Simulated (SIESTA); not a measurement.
SIESTA 5.4.2, DFT, PBE, numerical atomic orbitals DZP, PseudoDojo PBE standard norm-conserving (rewritten from UPF to PSML): Li7Br3O2, atoms displaced (from the phase in space group 139, mp-28592) (Li7O2Br3), 12 atoms. Basis and mesh were picked for this test and aren't claimed converged.

- cell = 11.23, 11.23, 11.23 Å; 159.6, 159.6, 29°
- distance to the nearest atom = 1.92 to 2.78 Å
- task = scf
- k mesh = 4×4×6
- PAO.BasisSize = DZP
- PAO.EnergyShift = 0.01 Ry
- MeshCutoff = 300 Ry
- ElectronicTemperature = 300 K
- MaxSCFIterations = 200
- SCF.DM.Tolerance = 0.0001
- PAO.Polarization.NonPerturbative = true
- Diag.ParallelOverK = true
- SolutionMethod = diagon (default)
- Diag.Algorithm = Divide-and-Conquer (default)
- SCF.H.Tolerance = 0.001 eV (default)
- k-points = 60
- basis orbitals = 107
- electrons = 54
- real-space mesh = 80×80×54

Settings of this run: SCF.Mixer.Method = linear, SCF.Mixer.Weight = 0.25, SCF.Mixer.History = 6, SCF.Mix = Hamiltonian; 2 ranks.

```tsv
iteration	FreeEng (eV)	dDmax	dHmax (eV)
1	-3560.223317	0.795654	17.126358
2	-3571.560999	0.161860	3.339919
3	-3572.129496	0.042473	0.921931
4	-3572.182296	0.027921	0.373130
5	-3572.197211	0.018428	0.221483
6	-3572.202468	0.012428	0.155696
7	-3572.204557	0.008518	0.109910
8	-3572.205470	0.005913	0.078360
9	-3572.205897	0.004147	0.056768
10	-3572.206106	0.002932	0.041125
11	-3572.206211	0.002085	0.029802
12	-3572.206265	0.001490	0.021605
13	-3572.206293	0.001068	0.015671
14	-3572.206307	0.000768	0.011373
15	-3572.206315	0.000553	0.008259
16	-3572.206319	0.000399	0.006001
17	-3572.206321	0.000288	0.004363
18	-3572.206322	0.000208	0.003174
19	-3572.206323	0.000152	0.002310
20	-3572.206323	0.000113	0.001682
21	-3572.206323	0.000084	0.001226
22	-3572.206323	0.000062	0.000894
```

It converged after 22 SCF iterations.

Task: Which change of one setting makes this cycle converge in far fewer steps?

Result: This is not unique; one that fits is SCF.Mixer.Method = Broyden (10 SCF iterations), all else kept. The first change moves the result by: energy equal as printed, forces (largest component) 0.26 meV/Å, pressure under 0.001 GPa. Counts are of single runs.
